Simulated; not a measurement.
Someone proposes this structure and relaxes it. CAl3, start arrangement: planar ring, atoms in the order Al-C-Al-Al.

```xyz
4

Al     1.6132     0.0000     0.0000
C      0.0000     1.6132     0.0000
Al    -1.6132     0.0000     0.0000
Al     0.0000    -1.6132     0.0000
```
Charge 0, spin multiplicity 2.

Level of theory: PBE-D3(BJ)/def2-TZVP, unrestricted.

After 6 energy evaluations the energy has fallen by 46.3 kcal/mol and the network of the start is kept, and the end is planar, 4 bonds (3 Al with 2 neighbours, 1 C with 2 neighbours). The end point (C2v): minimum.

Final geometry:
Bonds (Å): Al1–C2 1.882, Al1–Al4 2.667, C2–Al3 1.882, Al3–Al4 2.667; angles (°): C2–Al1–Al4 92.6, Al1–C2–Al3 106.1, C2–Al3–Al4 92.6, Al1–Al4–Al3 68.6.

At the end point <S²> = 0.81. The multiplicity was held at 2; other spin states were not compared, and one may lie lower. Bonds are judged by distance (1.2 times the sum of covalent radii, 1.32 for bridging hydrogen, 1.5 where pieces are held stiffly; atoms across a flat four-ring of two O, N, S or halogen bridges, and doubly bridged s-block atoms, are not joined).
